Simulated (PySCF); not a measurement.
Gas-phase reaction: Ge2H6 + 2 H + 2 SiH2 = 2 H3SiGeH3

Method: PySCF energies plus ideal-gas RRHO corrections (1 bar). † marks an energy on the PBE0/def2-TZVP geometry and frequencies; other levels use their own. CCSD(T) freezes the core. 6-31G* has spherical d functions here. Open shells (unrestricted): H (multiplicity 2); the rest are closed-shell singlets. Ge: all electrons, no relativistic terms. CCSD(T) isn't extrapolated to the basis-set limit; its ΔH°(298 K) is -854.8 kJ in def2-SVP and -886.2 kJ in def2-TZVPP. The harmonic model lacks anharmonicity and excited electronic states, which grow with temperature; levels with a mode under 35 cm⁻¹ are left out. Internal rotation in Ge2H6, H3SiGeH3 is treated as a harmonic vibration of one conformer, which makes the entropy rough.

```csv
level,"ΔE electronic, kJ","ΔH°(298 K), kJ","ΔS°(298 K), J/K","ΔG°(1600 K), kJ"
CCSD(T)/def2-SVP†,-905,-855,-359,-269
CCSD(T)/def2-TZVPP†,-936,-886,-359,-300
HF/6-31G*,-812,-757,-362,-162
HF/def2-TZVP†,-821,-771,-359,-185
PBE/def2-TZVP†,-939,-889,-359,-303
PBE0/def2-QZVP†,-956,-906,-359,-320
PBE0/def2-SVP†,-953,-903,-359,-317
PBE0/def2-TZVP,-955,-905,-359,-319
r2SCAN/def2-TZVP†,-984,-934,-359,-347
ωB97M-V/def2-TZVP†,-936,-886,-359,-300
```
ΔH° is lowest at r2SCAN/def2-TZVP† and highest at HF/6-31G*. No reference value is set beside these.
